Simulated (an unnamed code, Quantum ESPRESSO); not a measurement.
# Band offsets of the AlAs/ZnSe(110) superlattice, 5 + 5 layers, a = 5.62 Å, part 3 of 7

Wanted: the band alignment of the AlAs/ZnSe(110) superlattice, 5 + 5 layers, a = 5.62 Å.

Quantum ESPRESSO 7.5; plane-wave DFT, LDA, GBRV ultrasoft pseudopotentials; cross-check by the unnamed code with PAW datasets.

So far. Step 3 (Self-consistent run of bulk AlAs): The run needed 7 iterations to bring the estimated error under 1e-07 Ry.

## 7. Self-consistent run of bulk ZnSe

System of this step: ZnSe, zinc blende at a = 5.62 Å. The structure is cubic, space group F-43m (No. 216). Conventional cell: a = 5.620 Å, b = 5.620 Å, c = 5.620 Å, α = 90.00°, β = 90.00°, γ = 90.00°. Nearest to Zn lie 4 Se at 2.43 Å. Nearest to Se lie 4 Zn at 2.43 Å. Farther neighbours and most contacts between anions are not listed.

Contents of b.in:

```
&control
  prefix = 'b'
  outdir = './out'
  pseudo_dir = './pseudo'
  calculation = 'scf'
  tprnfor = .true.
/
&system
  ibrav = 0
  nat = 4
  ntyp = 2
  ecutwfc = 40
  ecutrho = 200
  occupations = 'smearing'
  smearing = 'fd'
  degauss = 0.002
/
&electrons
  conv_thr = 1e-07
  mixing_beta = 0.5
  electron_maxstep = 120
/
ATOMIC_SPECIES
  Zn  65.3800  zn_lda_v1.uspp.F.UPF
  Se  78.9710  se_lda_v1.uspp.F.UPF
CELL_PARAMETERS angstrom
  5.62000000000000 0.00000000000000 0.00000000000000
  0.00000000000000 3.97394011026840 0.00000000000000
  0.00000000000000 0.00000000000000 3.97394011026840
ATOMIC_POSITIONS crystal
  Zn  0.000000000000 0.000000000000 0.000000000000
  Se  0.250000000000 0.500000000000 0.000000000000
  Zn  0.500000000000 0.500000000000 0.500000000000
  Se  0.750000000000 0.000000000000 0.500000000000
K_POINTS automatic
  6 8 8 0 0 0
```

The run is started by

```sh
$ OMP_NUM_THREADS=1 mpirun -n 4 pw.x -nk 4 -in b.in > b.out
```

Output:

```text
[banner, memory and clock lines left out]
Program PWSCF v.7.5 starts

          URL

     Found identity + ( -0.5000 -0.5000 -0.5000) symmetry
     This is a supercell, fractional translations are disabled
     Message from routine setup:
     using ibrav=0 with symmetry is DISCOURAGED, use correct ibrav instead

     G-vector sticks info

     bravais-lattice index     =            0
     lattice parameter (alat)  =      10.6203  a.u.
     unit-cell volume          =     598.9293 (a.u.)^3
     number of atoms/cell      =            4
     number of atomic types    =            2
     number of electrons       =        52.00
     number of Kohn-Sham states=           31
     kinetic-energy cutoff     =      40.0000  Ry
     charge density cutoff     =     200.0000  Ry
     scf convergence threshold =      1.0E-07
     mixing beta               =       0.5000
     number of iterations used =            8  plain     mixing
     Exchange-correlation= SLA  PZ   NOGX NOGC
                           (   1   1   0   0   0   0   0)

     celldm(1)=  10.620261  celldm(2)=   0.000000  celldm(3)=   0.000000
     celldm(4)=   0.000000  celldm(5)=   0.000000  celldm(6)=   0.000000

     crystal axes: (cart. coord. in units of alat)
               a(1) = (   1.000000   0.000000   0.000000 )
               a(2) = (   0.000000   0.707107   0.000000 )
               a(3) = (   0.000000   0.000000   0.707107 )

     reciprocal axes: (cart. coord. in units 2 pi/alat)
               b(1) = (  1.000000  0.000000  0.000000 )
               b(2) = (  0.000000  1.414214  0.000000 )
               b(3) = (  0.000000  0.000000  1.414214 )

     PseudoPot. # 1 for Zn read from file:
     ./pseudo/zn_lda_v1.uspp.F.UPF
     Pseudo is Ultrasoft, Zval = 20.0
     Generated by new atomic code, or converted to UPF format
     Using radial grid of  943 points,  6 beta functions with:
                l(1) =   0
                l(2) =   0
                l(3) =   1
                l(4) =   1
                l(5) =   2
                l(6) =   2
     Q(r) pseudized with  8 coefficients,  rinner =    1.100   1.100   1.100
                                                       1.100   1.100

     PseudoPot. # 2 for Se read from file:
     ./pseudo/se_lda_v1.uspp.F.UPF
     Pseudo is Ultrasoft + core correction, Zval =  6.0
     Generated by new atomic code, or converted to UPF format
     Using radial grid of  877 points,  6 beta functions with:
                l(1) =   0
                l(2) =   0
                l(3) =   1
                l(4) =   1
                l(5) =   2
                l(6) =   2
     Q(r) pseudized with  8 coefficients,  rinner =    1.300   1.300   1.300
                                                       1.300   1.300

     atomic species   valence    mass     pseudopotential
     Zn               20.00    65.38000     Zn( 1.00)
     Se                6.00    78.97100     Se( 1.00)

      8 Sym. Ops. (no inversion) found

   Cartesian axes

     site n.     atom                  positions (alat units)
         1        Zn     tau(   1) = (   0.0000000   0.0000000   0.0000000  )
         2        Se     tau(   2) = (   0.2500000   0.3535534   0.0000000  )
         3        Zn     tau(   3) = (   0.5000000   0.3535534   0.3535534  )
         4        Se     tau(   4) = (   0.7500000   0.0000000   0.3535534  )

     number of k points=    60  Fermi-Dirac smearing, width (Ry)=  0.0020
                       cart. coord. in units 2pi/alat
        k(    1) = (   0.0000000   0.0000000   0.0000000), wk =   0.0052083
        k(    2) = (   0.0000000   0.0000000   0.1767767), wk =   0.0208333
        k(    3) = (   0.0000000   0.0000000   0.3535534), wk =   0.0208333
        k(    4) = (   0.0000000   0.0000000   0.5303301), wk =   0.0208333
        k(    5) = (   0.0000000   0.0000000  -0.7071068), wk =   0.0104167
        k(    6) = (   0.0000000   0.1767767   0.1767767), wk =   0.0208333
        k(    7) = (   0.0000000   0.1767767   0.3535534), wk =   0.0416667
        k(    8) = (   0.0000000   0.1767767   0.5303301), wk =   0.0416667
        k(    9) = (   0.0000000   0.1767767  -0.7071068), wk =   0.0208333
        k(   10) = (   0.0000000   0.3535534   0.3535534), wk =   0.0208333
        k(   11) = (   0.0000000   0.3535534   0.5303301), wk =   0.0416667
        k(   12) = (   0.0000000   0.3535534  -0.7071068), wk =   0.0208333
        k(   13) = (   0.0000000   0.5303301   0.5303301), wk =   0.0208333
        k(   14) = (   0.0000000   0.5303301  -0.7071068), wk =   0.0208333
        k(   15) = (   0.0000000  -0.7071068  -0.7071068), wk =   0.0052083
        k(   16) = (   0.1666667   0.0000000   0.0000000), wk =   0.0104167
        k(   17) = (   0.1666667   0.0000000   0.1767767), wk =   0.0416667
        k(   18) = (   0.1666667   0.0000000   0.3535534), wk =   0.0416667
        k(   19) = (   0.1666667   0.0000000   0.5303301), wk =   0.0416667
        k(   20) = (   0.1666667   0.0000000  -0.7071068), wk =   0.0208333
        k(   21) = (   0.1666667   0.1767767   0.1767767), wk =   0.0416667
        k(   22) = (   0.1666667   0.1767767   0.3535534), wk =   0.0833333
        k(   23) = (   0.1666667   0.1767767   0.5303301), wk =   0.0833333
        k(   24) = (   0.1666667   0.1767767  -0.7071068), wk =   0.0416667
        k(   25) = (   0.1666667   0.3535534   0.3535534), wk =   0.0416667
        k(   26) = (   0.1666667   0.3535534   0.5303301), wk =   0.0833333
        k(   27) = (   0.1666667   0.3535534  -0.7071068), wk =   0.0416667
        k(   28) = (   0.1666667   0.5303301   0.5303301), wk =   0.0416667
        k(   29) = (   0.1666667   0.5303301  -0.7071068), wk =   0.0416667
        k(   30) = (   0.1666667  -0.7071068  -0.7071068), wk =   0.0104167
        k(   31) = (   0.3333333   0.0000000   0.0000000), wk =   0.0104167
        k(   32) = (   0.3333333   0.0000000   0.1767767), wk =   0.0416667
        k(   33) = (   0.3333333   0.0000000   0.3535534), wk =   0.0416667
        k(   34) = (   0.3333333   0.0000000   0.5303301), wk =   0.0416667
        k(   35) = (   0.3333333   0.0000000  -0.7071068), wk =   0.0208333
        k(   36) = (   0.3333333   0.1767767   0.1767767), wk =   0.0416667
        k(   37) = (   0.3333333   0.1767767   0.3535534), wk =   0.0833333
        k(   38) = (   0.3333333   0.1767767   0.5303301), wk =   0.0833333
        k(   39) = (   0.3333333   0.1767767  -0.7071068), wk =   0.0416667
        k(   40) = (   0.3333333   0.3535534   0.3535534), wk =   0.0416667
        k(   41) = (   0.3333333   0.3535534   0.5303301), wk =   0.0833333
[...]
4.8711   4.9682  10.1584  10.4731  11.6946  12.4650  12.9174

          k = 0.3333 0.3536-0.7071 (  2538 PWs)   bands (ev):

  -118.1486-118.1483 -72.7802 -72.7801 -72.7801 -72.7799 -72.7798 -72.7798
    -6.1466  -6.1466  -0.2848  -0.2847  -0.2130  -0.2129  -0.0715  -0.0714
     0.0314   0.0316   0.1881   0.1881   1.4243   1.4244   3.8017   3.8017
     4.7787   4.7787  10.1211  10.1211  12.0722  12.0723  13.7397

          k = 0.3333 0.5303 0.5303 (  2550 PWs)   bands (ev):

  -118.1486-118.1483 -72.7802 -72.7801 -72.7801 -72.7798 -72.7798 -72.7798
    -6.1351  -6.0374  -0.2816  -0.2815  -0.2083  -0.1736  -0.1041  -0.0522
     0.0214   0.0303   0.1370   0.2840   1.4724   1.7956   3.0551   3.6329
     4.3900   4.5655  10.0110  10.9654  11.1460  12.3668  13.0090

          k = 0.3333 0.5303-0.7071 (  2546 PWs)   bands (ev):

  -118.1486-118.1483 -72.7802 -72.7801 -72.7801 -72.7799 -72.7798 -72.7798
    -6.0398  -6.0398  -0.2820  -0.2820  -0.1726  -0.1726  -0.0771  -0.0770
     0.0266   0.0267   0.2538   0.2538   1.5167   1.5168   3.3725   3.3725
     4.2214   4.2214  10.3311  10.3311  11.6862  11.6862  13.8639

          k = 0.3333-0.7071-0.7071 (  2536 PWs)   bands (ev):

  -118.1486-118.1483 -72.7802 -72.7802 -72.7801 -72.7799 -72.7799 -72.7798
    -5.9938  -5.9938  -0.2820  -0.2819  -0.1524  -0.1524  -0.0771  -0.0769
     0.0234   0.0235   0.2962   0.2962   1.4715   1.4715   3.6070   3.6070
     3.6675   3.6675  10.6701  10.6701  11.1119  11.1119  14.5701

          k =-0.5000 0.0000 0.0000 (  2598 PWs)   bands (ev):

  -118.1486-118.1483 -72.7801 -72.7800 -72.7800 -72.7798 -72.7797 -72.7797
    -6.6088  -6.6088  -0.3962  -0.3961  -0.2616  -0.2616  -0.2614  -0.2614
    -0.0198  -0.0196   0.0346   0.0349   3.3714   3.3714   5.0508   5.0508
     5.0508   5.0508  10.1420  10.1420  10.2811  10.2811  14.3619

          k =-0.5000 0.0000 0.1768 (  2568 PWs)   bands (ev):

  -118.1486-118.1483 -72.7801 -72.7801 -72.7800 -72.7798 -72.7798 -72.7797
    -6.5644  -6.5644  -0.3677  -0.3676  -0.2649  -0.2647  -0.2560  -0.2558
    -0.0108  -0.0106   0.0333   0.0336   3.0173   3.0173   5.0068   5.0068
     5.1057   5.1057  10.1298  10.1299  10.8666  10.8666  13.4054

          k =-0.5000 0.0000 0.3536 (  2560 PWs)   bands (ev):

  -118.1486-118.1483 -72.7801 -72.7801 -72.7800 -72.7798 -72.7798 -72.7798
    -6.4528  -6.4528  -0.3116  -0.3115  -0.2734  -0.2732  -0.2015  -0.2013
     0.0109   0.0110   0.0307   0.0309   2.1788   2.1789   5.1010   5.1010
     5.2443   5.2443   9.6930   9.6931  12.0038  12.0039  13.4328

          k =-0.5000 0.0000 0.5303 (  2558 PWs)   bands (ev):

  -118.1486-118.1483 -72.7802 -72.7802 -72.7801 -72.7798 -72.7798 -72.7798
    -6.3341  -6.3341  -0.2908  -0.2907  -0.2822  -0.2820  -0.0294  -0.0292
     0.0287   0.0289   0.0431   0.0431   1.3369   1.3370   5.3282   5.3282
     5.3929   5.3929   9.0630   9.0631  12.4565  12.4565  12.8876

          k =-0.5000 0.0000-0.7071 (  2520 PWs)   bands (ev):

  -118.1486-118.1483 -72.7802 -72.7802 -72.7801 -72.7799 -72.7798 -72.7798
    -6.2826  -6.2826  -0.2860  -0.2859  -0.2858  -0.2858   0.0280   0.0281
     0.0282   0.0282   0.1744   0.1745   0.9088   0.9089   5.4579   5.4579
     5.4579   5.4580   8.7614   8.7614  12.6612  12.6613  12.6613

          k =-0.5000 0.1768 0.1768 (  2566 PWs)   bands (ev):

  -118.1486-118.1483 -72.7801 -72.7801 -72.7801 -72.7798 -72.7798 -72.7798
    -6.5206  -6.5206  -0.3394  -0.3392  -0.2713  -0.2712  -0.2448  -0.2446
    -0.0074  -0.0073   0.0350   0.0352   2.8377   2.8378   4.5330   4.5330
     5.3924   5.3924  10.4601  10.4601  11.0968  11.0969  12.9607

          k =-0.5000 0.1768 0.3536 (  2568 PWs)   bands (ev):

  -118.1486-118.1483 -72.7801 -72.7801 -72.7801 -72.7798 -72.7798 -72.7798
    -6.4105  -6.4105  -0.2910  -0.2909  -0.2744  -0.2742  -0.1855  -0.1854
     0.0008   0.0010   0.0420   0.0422   2.1913   2.1913   4.3750   4.3750
     5.5019   5.5019  10.1268  10.1268  12.1274  12.1274  13.0310

          k =-0.5000 0.1768 0.5303 (  2558 PWs)   bands (ev):

  -118.1486-118.1483 -72.7802 -72.7802 -72.7801 -72.7798 -72.7798 -72.7798
    -6.2935  -6.2935  -0.2825  -0.2824  -0.2711  -0.2710  -0.0362  -0.0361
     0.0127   0.0129   0.0754   0.0755   1.4109   1.4109   4.6046   4.6046
     5.4348   5.4348   9.6330   9.6331  12.2924  12.2925  13.0495

          k =-0.5000 0.1768-0.7071 (  2528 PWs)   bands (ev):

  -118.1486-118.1483 -72.7802 -72.7802 -72.7801 -72.7799 -72.7798 -72.7798
    -6.2427  -6.2427  -0.2829  -0.2827  -0.2688  -0.2687   0.0025   0.0026
     0.0258   0.0260   0.1926   0.1927   1.0112   1.0113   4.8271   4.8271
     5.2959   5.2959   9.4390   9.4391  12.2041  12.2042  13.0430

          k =-0.5000 0.3536 0.3536 (  2556 PWs)   bands (ev):

  -118.1486-118.1483 -72.7801 -72.7801 -72.7801 -72.7798 -72.7798 -72.7798
    -6.3043  -6.3042  -0.2758  -0.2757  -0.2544  -0.2544  -0.1212  -0.1211
    -0.0045  -0.0043   0.0601   0.0601   2.0591   2.0591   3.6860   3.6860
     5.4121   5.4121  10.4238  10.4239  12.6326  12.6327  13.0808

          k =-0.5000 0.3536 0.5303 (  2558 PWs)   bands (ev):

  -118.1486-118.1483 -72.7802 -72.7802 -72.7801 -72.7798 -72.7798 -72.7798
    -6.1917  -6.1917  -0.2721  -0.2721  -0.2373  -0.2372  -0.0445  -0.0444
     0.0108   0.0111   0.1283   0.1283   1.5725   1.5725   3.6587   3.6587
     5.0769   5.0769  10.4400  10.4400  12.1351  12.1351  13.5147

          k =-0.5000 0.3536-0.7071 (  2544 PWs)   bands (ev):

  -118.1486-118.1483 -72.7802 -72.7802 -72.7801 -72.7799 -72.7798 -72.7798
    -6.1430  -6.1430  -0.2713  -0.2712  -0.2308  -0.2308  -0.0280  -0.0279
     0.0157   0.0159   0.2297   0.2298   1.2638   1.2638   3.8289   3.8290
     4.8243   4.8244  10.5244  10.5245  11.7582  11.7583  13.7316

          k =-0.5000 0.5303 0.5303 (  2536 PWs)   bands (ev):

  -118.1486-118.1483 -72.7802 -72.7801 -72.7801 -72.7798 -72.7798 -72.7798
    -6.0842  -6.0842  -0.2619  -0.2619  -0.2063  -0.2062  -0.0375  -0.0375
     0.0034   0.0036   0.2198   0.2198   1.5861   1.5862   3.2143   3.2143
     4.5153   4.5153  10.9295  10.9295  12.2921  12.2921  13.0050

          k =-0.5000 0.5303-0.7071 (  2540 PWs)   bands (ev):

  -118.1486-118.1483 -72.7802 -72.7801 -72.7801 -72.7799 -72.7798 -72.7798
    -6.0378  -6.0378  -0.2601  -0.2601  -0.1894  -0.1894  -0.0293  -0.0293
    -0.0078  -0.0075   0.2877   0.2877   1.4733   1.4734   3.2809   3.2809
     4.1501   4.1501  11.3045  11.3045  11.8844  11.8844  13.2479

          k =-0.5000-0.7071-0.7071 (  2512 PWs)   bands (ev):

  -118.1486-118.1483 -72.7802 -72.7802 -72.7801 -72.7799 -72.7799 -72.7798
    -5.9924  -5.9924  -0.2586  -0.2586  -0.1625  -0.1625  -0.0272  -0.0269
    -0.0239  -0.0238   0.3287   0.3287   1.4899   1.4900   3.4626   3.4627
     3.5475   3.5475  11.7191  11.7191  11.9286  11.9287  13.2313

     the Fermi energy is     6.9851 ev

!    total energy              =   -1009.05070630 Ry
     estimated scf accuracy    <       0.00000004 Ry
     smearing contrib. (-TS)   =      -0.00000000 Ry
     internal energy E=F+TS    =   -1009.05070630 Ry

     The total energy is F=E-TS. E is the sum of the following terms:
     one-electron contribution =    -933.98310418 Ry
     hartree contribution      =     479.37025955 Ry
     xc contribution           =    -141.74281881 Ry
     ewald contribution        =    -412.69504286 Ry

     convergence has been achieved in   8 iterations

     Forces acting on atoms (cartesian axes, Ry/au):

     atom    1 type  1   force =     0.00000000    0.00000000    0.00000000
     atom    2 type  2   force =    -0.00000038    0.00000000    0.00000000
     atom    3 type  1   force =     0.00000000    0.00000000    0.00000000
     atom    4 type  2   force =     0.00000038    0.00000000    0.00000000

     Total force =     0.000001     Total SCF correction =     0.000032
     SCF correction compared to forces is large: reduce conv_thr to get better values

     XML data file, charge density, pseudopotentials, collected wavefunctions

```

Numbers from this step:

```
free energy  : -13728.8343 eV
Fermi energy : 6.985 eV
```

[end of part 3 of 7]

[Logs are printed without paths, hosts, clocks, repeated set-up lines and the standing remarks that a program may print on its own settings, such as how far it seeks lower states.]

[Hosts, paths, dates, database ids (printed as entryN), source tags and the programs' standing remarks are cut or masked in the printed files.]

[Maps of the electrostatic potential energy from the unnamed code leave out the sawtooth potential of an applied field or a dipole correction, so their vacuum need not be flat; planar profiles and work functions include it.]
